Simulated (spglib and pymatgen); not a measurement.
# VPt in Pmma

Space group Pmma (No. 51); a = 4.393 Å, b = 2.682 Å, c = 4.772 Å, α = 90.00°, β = 90.00°, γ = 90.00°

| atom | site | symmetry | x | y | z |
|---|---|---|---|---|---|
| V | 2e | mm2 | 0.2500 | 0.0000 | 0.1705 |
| Pt | 2f | mm2 | 0.2500 | 0.5000 | 0.6805 |

In the conventional cell, repeated periodically, the Pt atom at (0.2500, 0.5000, 0.6805) of the first cell is removed; no atom relaxes.

Task: What space group results, and how do the sites split?

Result: Orthorhombic, point group mm2 (order 4, from 8), Pearson symbol oP3. Geometry alone; nothing is said of energy. Sites in one of the equivalent settings:

Space group Pmm2 (No. 25); a = 2.682 Å, b = 4.393 Å, c = 4.772 Å, α = 90.00°, β = 90.00°, γ = 90.00°

```tsv
atom	site	symmetry	x	y	z
V	1a	mm2	0.0000	0.0000	0.8295
V	1b	mm2	0.0000	0.5000	0.1705
Pt	1d	mm2	0.5000	0.5000	0.6805
```

Coordinates from mp-1017531 of the Materials Project (computed, not measured). Worked out with spglib and pymatgen to 0.01 Å.
